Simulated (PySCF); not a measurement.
Gas-phase reaction: BCl3 + H2BNH2 = BCl2NH2 + BH2 + Cl

Method: PySCF energies plus ideal-gas RRHO corrections (1 bar). † marks an energy on the PBE0/def2-TZVP geometry and frequencies; other levels use their own. CCSD(T) freezes the core. 6-31G* has spherical d functions here. Open shells (unrestricted): BH2 (multiplicity 2), Cl (multiplicity 2); the rest are closed-shell singlets. Spin-orbit splitting is ignored; it lowers the true energy and changes the entropy of Cl. B3LYP is the form with VWN-RPA correlation. H2BNH2, BCl2NH2: computed as isolated molecules; such fragments, hydroxides, amides, oligomers or adducts are transient or little studied in the gas. CCSD(T) isn't extrapolated to the basis-set limit.

| level | ΔH°(298 K), kJ |
|---|---|
| B3LYP/6-31G* | … |
| CCSD(T)/def2-TZVPP† | … |
| PBE/def2-TZVP† | … |
| PBE0/def2-SVP† | 530 |
| r2SCAN/def2-TZVP† | 519 |
| LDA/def2-TZVP† | 611 |
| ωB97X-V/def2-TZVP† | 525 |

Task: Fill in the missing entries.

Result: 
- B3LYP/6-31G*, ΔH°(298 K), kJ: 504
- CCSD(T)/def2-TZVPP†, ΔH°(298 K), kJ: 511
- PBE/def2-TZVP†, ΔH°(298 K), kJ: 538
